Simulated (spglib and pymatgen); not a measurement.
Space group P-3m1 (No. 164); a = b = 3.082 Å, c = 11.914 Å, α = β = 90.00°, γ = 120.00°

```csv
atom,site,symmetry,x,y,z
Mg,2d,3m.,0.6667,0.3333,0.3982
Mg,1a,-3m.,0.0000,0.0000,0.0000
H,2d,3m.,0.3333,0.6667,0.2294
H,2d,3m.,0.6667,0.3333,0.1685
O,2d,3m.,0.6667,0.3333,0.0879
O,2d,3m.,0.3333,0.6667,0.3101
O,1b,-3m.,0.0000,0.0000,0.5000
```

Compute the powder pattern for Cu Kα1 radiation (λ = 1.54056 Å).

Simulated powder pattern, Cu Kα1, λ = 1.54056 Å (kinematic, ideal powder, no thermal factors, no anomalous dispersion; the 30 strongest lines at most, above 1 %, up to 2θ = 90°):

| 2θ (°) | d (Å) | I/Imax (%) | hkl |
|---|---|---|---|
| 7.41 | 11.914 | 28 | (0001) |
| 14.86 | 5.957 | 58 | (0002) |
| 22.37 | 3.971 | 29 | (0003) |
| 29.97 | 2.979 | 1.6 | (0004) |
| 33.55 | 2.669 | 5.1 | (1 0 -1 0) |
| 34.41 | 2.604 | 14 | (1 0 -1 1)+(0 1 -1 1) |
| 36.87 | 2.436 | 33 | (1 0 -1 2)+(0 1 -1 2) |
| 40.70 | 2.215 | 100 | (0 1 -1 3)+(1 0 -1 3) |
| 45.60 | 1.988 | 59 | (0 1 -1 4)+(1 0 -1 4) |
| 51.36 | 1.778 | 1.8 | (1 0 -1 5) |
| 57.83 | 1.593 | 28 | (1 0 -1 6)+(0 1 -1 6) |
| 59.98 | 1.541 | 48 | (1 1 -2 0) |
| 62.17 | 1.492 | 7.2 | (1 1 -2 2) |
| 64.85 | 1.437 | 8.0 | (1 1 -2 3) |
| 64.93 | 1.435 | 19 | (0 1 -1 7)+(1 0 -1 7) |
| 71.02 | 1.326 | 2.5 | (0 2 -2 1)+(2 0 -2 1) |
| 72.53 | 1.302 | 3.0 | (2 0 -2 2)+(0 2 -2 2) |
| 72.64 | 1.301 | 5.4 | (1 0 -1 8)+(0 1 -1 8) |
| 75.02 | 1.265 | 11 | (2 0 -2 3)+(0 2 -2 3) |
| 78.47 | 1.218 | 9.3 | (2 0 -2 4)+(0 2 -2 4) |
| 80.56 | 1.191 | 4.4 | (0 0 0 10) |
| 81.01 | 1.186 | 2.3 | (0 1 -1 9)+(1 0 -1 9) |
| 88.12 | 1.108 | 7.0 | (0 2 -2 6)+(2 0 -2 6) |

Structure: Materials Project mp-30245, relaxed with DFT. By spglib and pymatgen, symprec 0.01 Å.
